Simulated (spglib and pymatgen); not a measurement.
Input:

```cif
data_Al2Cu2S8Sn2
_chemical_formula_sum 'Al2 Cu2 Sn2 S8'
_space_group_name_H-M_alt 'P 1'
_space_group_IT_number 1
_cell_length_a 7.26668
_cell_length_b 7.26668
_cell_length_c 7.26668
_cell_angle_alpha 120.483
_cell_angle_beta 119.414
_cell_angle_gamma 90.092
loop_
_space_group_symop_operation_xyz
  'x, y, z'
loop_
_atom_site_label
_atom_site_type_symbol
_atom_site_fract_x
_atom_site_fract_y
_atom_site_fract_z
_atom_site_occupancy
Al1 Al 0.00000 0.00000 0.50000 1
Al2 Al 0.00000 0.50000 0.00000 1
Cu1 Cu 0.37981 0.62981 0.75000 1
Cu2 Cu 0.62019 0.37019 0.25000 1
Sn1 Sn 0.00000 0.00000 0.00000 1
Sn2 Sn 0.50000 0.00000 0.50000 1
S1 S 0.23827 0.73768 0.99941 1
S2 S 0.76173 0.26232 0.00059 1
S3 S 0.23827 0.23886 0.50059 1
S4 S 0.76173 0.76114 0.49941 1
S5 S 0.22782 0.74941 0.47841 1
S6 S 0.77218 0.25059 0.52159 1
S7 S 0.77100 0.74941 0.02159 1
S8 S 0.22900 0.25059 0.97841 1
```

Question: Determine the space group and list the independent atoms.

Answer: Orthorhombic, point group mmm, Pearson symbol oI28; the primitive cell holds 14 atoms. Sites, in one of the equivalent choices of origin:

Space group Imma (No. 74); a = 7.2136 Å, b = 7.3309 Å, c = 10.2684 Å, α = β = γ = 90.00°

```csv
atom,site,symmetry,x,y,z
Al,4d,.2/m.,0.2500,0.2500,0.7500
Cu,4e,mm2,0.0000,0.2500,0.3702
Sn,4a,2/m..,0.0000,0.0000,0.0000
S,8i,.m.,0.2494,0.2500,0.5117
S,8h,m..,0.0000,0.0216,0.7494
```

The structure is the DFT-relaxed one (GGA, GGA+U or r2SCAN) of Materials Project entry mp-1228961. Analysis: spglib and pymatgen, 0.01 Å.
